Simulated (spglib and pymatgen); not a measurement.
```
CELL_PARAMETERS angstrom
      3.41735     0.00000     0.00000
     -1.70868     2.95951     0.00000
      0.00000     0.00000    17.26642
ATOMIC_POSITIONS crystal
  Y  0.00000 0.00000 0.50000
  Y  0.00000 0.00000 0.00000
  Al 0.33333 0.66667 0.36577
  Al 0.66667 0.33333 0.63423
  Al 0.66667 0.33333 0.86577
  Al 0.33333 0.66667 0.13423
  Al 0.33333 0.66667 0.75000
  Al 0.66667 0.33333 0.25000
  C  0.33333 0.66667 0.90643
  C  0.66667 0.33333 0.09357
  C  0.66667 0.33333 0.40643
  C  0.33333 0.66667 0.59357
  C  0.33333 0.66667 0.25000
  C  0.66667 0.33333 0.75000
```

Q: Compute the reciprocal basis b1, b2, b3 (a_i·b_j = 2π δ_ij).

A: rows in 1/Å:
```
1.8386  1.0615  0.0000
0.0000  2.1230  0.0000
0.0000  0.0000  0.3639
```

Zone volume 1.420 Å⁻³.

Q: Reduce the Γ-centred 18×18×4 Monkhorst–Pack mesh by symmetry and time reversal: how many points are left?

A: 111 of 1296.

Q: Give a standard band path and its points in this reciprocal basis.

A: Several could match; the one computed here: the path of Hinuma et al. (seekpath, lattice type hP2): Γ–M, M–K, K–Γ, Γ–A, A–L, L–H, H–A, L–M, H–K.

| point | k1 | k2 | k3 |
|---|---|---|---|
| Γ | 0.0000 | 0.0000 | 0.0000 |
| M | 0.5000 | 0.0000 | 0.0000 |
| K | 0.3333 | 0.3333 | 0.0000 |
| A | 0.0000 | 0.0000 | 0.5000 |
| L | 0.5000 | 0.0000 | 0.5000 |
| H | 0.3333 | 0.3333 | 0.5000 |

Structure: Materials Project mp-1104050, relaxed with DFT. By spglib and pymatgen, symprec 0.01 Å.
